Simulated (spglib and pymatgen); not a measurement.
# Pr$_{2}$Ga$_{3}$Cu: one structure

A powder of Pr₂Ga₃Cu is trigonal.

Simulated powder pattern, Ag Kα, λ = 0.560885 Å (kinematic, ideal powder, no thermal factors, no anomalous dispersion; the 18 strongest lines at most, above 1 %, up to 2θ = 30°):

```
2θ (°)  I/Imax (%)
------  ----------
8.44            12
9.38           2.4
11.76          100
14.64           54
14.91          6.7
16.38          9.5
18.45          4.2
18.82           28
20.96          2.5
22.04           24
22.22          4.0
23.93           27
25.30          2.4
25.51           10
25.66          2.6
26.12          6.0
27.92          2.6
29.54          6.3
```

Task: Assign Miller indices and find the cell.

Result: Centring P, a = 4.4008 Å, b = 4.4008 Å, c = 7.8746 Å, α = 90.00°, β = 90.00°, γ = 120.00°. Lines: 8.44° (1 0 -1 0), 9.38° (1 0 -1 1)+(0 1 -1 1), 11.76° (1 0 -1 2)+(0 1 -1 2), 14.64° (1 1 -2 0), 14.91° (0 1 -1 3)+(1 0 -1 3), 16.38° (0004), 18.45° (0 1 -1 4)+(1 0 -1 4), 18.82° (0 2 -2 2)+(2 0 -2 2), 20.96° (2 0 -2 3)+(0 2 -2 3), 22.04° (1 1 -2 4), 22.22° (1 0 -1 5)+(0 1 -1 5), 23.93° (2 1 -3 2)+(1 2 -3 2), 25.30° (1 1 -2 5), 25.51° (3 0 -3 0), 25.66° (1 2 -3 3)+(2 1 -3 3), 26.12° (1 0 -1 6)+(0 1 -1 6), 27.92° (1 2 -3 4)+(2 1 -3 4), 29.54° (2 2 -4 0). The structure behind the pattern has space group P3m1 (No. 156); the lines alone need not fix it.

Structure: Materials Project mp-1219849, relaxed with DFT. (spglib and pymatgen; tolerance 0.01 Å.)
